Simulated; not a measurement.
In doubt: masses and optical values from hybrid runs of this build are listed as unsure (in some of the runs), which bears on the screening that GW takes from such a start.

Consider MoP2SeS (van der Waals superlattice) (P3m1).

The structure was built from a prototype and need not be the compound's stable phase.

```xyz
5
Lattice="3.2246 0.0000 0.0000 -1.6123 2.7926 0.0000 0.0000 0.0000 11.1299" Properties=species:S:1:pos:R:3 pbc="T T T"
Mo    0.0000    1.8617    3.5261
S     1.6123    0.9309    5.0567
Se    1.6123    0.9309    1.8199
P     1.6123    0.9309    9.2375
P     0.0000    1.8617    7.9870
```

The structure was relaxed with PBE-D3(BJ). The runs that relaxed it are not among those shown.

Gaps computed with an electronic-structure code without a self-energy: HSE06 1.26 eV.

Question: What gap should G0W0 on HSE06 give (9×9×2 mesh, 194 empty bands, screening to 90 eV, PAW set soft_1 files)?

About 1.20 eV: on its mesh the run moves the gap from 1.25 eV by −0.06 eV. Bands and cutoff are finite, so the gap is not at the basis limit. The miss can reach some tenths of an eV and take either sign; the mesh is an error of its own. The many-body steps are scalar-relativistic: spin-orbit coupling is not in them.

Measured cost of this study's runs, whether or not they are used above (HSE06, MoP2SeS, 5 atoms, cutoff 420 eV), all on 1 × NVIDIA H100 80GB HBM3 (shared by up to 6 runs) with 3 threads of AMD EPYC 7R13 (Zen 3), shared host:

| run | k-mesh | empty bands | screening cutoff | frequencies | wall time |
| --- | --- | --- | --- | --- | --- |
| SCF and bands | 6×6×2 | – | – | – | 28 s |
| G0W0 | 9×9×2 | 194 | 90 eV | contour deformation | 2 min |

[Paths, hosts, dates, memory and timing lines, banners, echoed tables and standing remarks are left out of the program output.]

[Logs are printed without paths, hosts, clocks, repeated set-up lines and the standing remarks that a program may print on its own settings, such as how far it seeks lower states.]

[Runs of the session that timed out or met a known fault of the program may be left out.]

[Cells called generated may have been cut or substituted from an entry of the Crystallography Open Database or the Materials Project.]

[Hosts, paths, dates, database ids (printed as entryN), source tags and the programs' standing remarks are cut or masked in the printed files.]
